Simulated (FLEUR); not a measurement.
A self-consistent single point of RbBr (Fm-3m, 2 atoms in the cell) with FLEUR.

Computed with PBE, all-electron FLAPW (FLEUR), scalar-relativistic valence with spin-orbit coupling in second variation in FLEUR.

```xyz
2
Lattice="0.0000 3.4450 3.4450 3.4450 0.0000 3.4450 3.4450 3.4450 0.0000" Properties=species:S:1:pos:R:3 pbc="T T T"
Rb     0.0000     0.0000     0.0000
Br     3.4450     3.4450     3.4450
```

Reference input (self-consistent single point, DFT, PBE, all-electron FLAPW (FLEUR), scalar-relativistic valence): Kmax = 3.8 1/bohr; GmaxXC = 15.2 1/bohr; xcFunctional = pbe; jspins = 1; l_soc = F; mode = hist; fermiSmearingEnergy = 0.00073499 Htr; mesh (inpgen div1-3) = 8 8 8; inpgen gamma flag = true; Gmax = 15.2 1/bohr; numbands = 0; maxIterBroyd = 99. This run's input differs from it in these lines:

```diff
@@ -15,2 +15,3 @@
 &kpt div1=8 div2=8 div3=8 gamma=t /
+&soc 0.0 0.0 /
 &end /
@@ -28,5 +29,5 @@
       <magnetism jspins="1"/>
-      <soc l_soc="F" theta="0.0" phi="0.0" spav="F"/>
+      <soc l_soc="T" theta="0.0" phi="0.0" spav="F"/>
       <expertModes spex="0" secvar="F"/>
-      <geometryOptimization l_f="T" forcealpha="1.0" forcemix="BFGS" epsdisp="0.00001" epsforce="0.00001"/>
+      <geometryOptimization l_f="F" forcealpha="1.0" forcemix="BFGS" epsdisp="0.00001" epsforce="0.00001"/>
       <ldaU l_linMix="F" mixParam="0.05" spinf="1.0"/>
```

Output (repeated stretches shortened):

```
 Iteration:     1   Distance:       3.19605020 me/bohr^3
 Iteration:     2   Distance:       2.86688647 me/bohr^3
 Iteration:     3   Distance:       1.42339483 me/bohr^3
 Iteration:     4   Distance:       0.71106678 me/bohr^3
 Iteration:     5   Distance:       0.57127405 me/bohr^3
   [... 7 lines left out ...]
 Iteration:    13   Distance:       0.00009205 me/bohr^3
 Iteration:    14   Distance:       0.00002375 me/bohr^3
 Iteration:    15   Distance:       0.00001208 me/bohr^3
 Iteration:    16   Distance:       0.00000067 me/bohr^3
 Run finished successfully
 Stop message:
   all done

[file out, last iteration]
             iter=     16
[...]
          total density-effective poten   -9.0035682998E+03
          total charge density-energy d   -1.9323317354E+02
 Updated energy parameters for spin:           1
[...]
 fermi energy and band-weighting factors:

[...]
FERMIE:
          first approx. to ef    (T=0)  :   0.020855 htr   (energy of the highest occ. eigenvalue)
          number of occ. states  (T=0)  :       1248
          first approx. to seigv (T=0)  :  -8.845060 htr
          sum of weights of occ. states :  16.000000
          sum of semicore charge        :   0.000000 e
FERHIS:  Fermi-Energy by histogram:
          bandgap                     :   0.155871 htr
   [... lines left out ...]
          charge neutrality (T=0)     :   0.000000    (zero if the highest occ. eigenvalue is "entirely" occupied)
 Direct bandgap for spin            1 :   0.15587119370735661       Htr
 ---->    free energy=                     -5588.2624551496 htr
   [... lines left out ...]
 TOTAL FORCE FOR ATOM TYPE=  2  X=  6.510   Y=  6.510   Z=  6.510
                       FX_TOT= 0.000000 FY_TOT= 0.000000 FZ_TOT= 0.000000
No new postions, force convergence required= 0.00001; max force distance= 0.00000
---->    distance of charge densities for spin  1                 it=   16:     0.000001 me/bohr**3
GENERALIZED ANDERSON MIXING: alpha=   0.05000 History-length=15
     ******* it= 16  is completed********
```

The run converged in 16 iterations. Against the reference run the gap on the mesh goes from 4.402 to 4.241 eV.

The starting cell has typed, rounded lattice constants, without a prior relaxation at this level. Values depend on the basis (sphere radii, cutoffs, local orbitals), which need not be converged.

Cost on one core of a shared machine: roughly 2 min.
